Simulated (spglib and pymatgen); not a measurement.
Rb$_{2}$MnBr$_{4}$: one structure

Rb2MnBr4: tetragonal, a = 5.3406 Å, b = 5.3406 Å, c = 17.0276 Å, α = 90.00°, β = 90.00°, γ = 90.00°.

Problem. Give the spacings of the planes (2 0 -1) and (-2 2 1) and the angle between them.

Solution. d(2 0 -1) = 2.638 Å, d(-2 2 1) = 1.877 Å, angle between normals 135.3°; both lie in the zone [102].

Problem. Compute d for (102) and (013) and their interplanar angle.

Solution. d(102) = 4.524 Å, d(013) = 3.889 Å, angle between normals 68.6°; both lie in the zone [-2 -3 1].

Problem. Give the spacings of the planes (1 -1 1) and (2 3 -2) and the angle between them.

Solution. d(1 -1 1) = 3.687 Å, d(2 3 -2) = 1.459 Å, angle between normals 103.0°; both lie in the zone [-1 4 5].

Coordinates from mp-27263 of the Materials Project (computed, not measured). By spglib and pymatgen, symprec 0.01 Å.
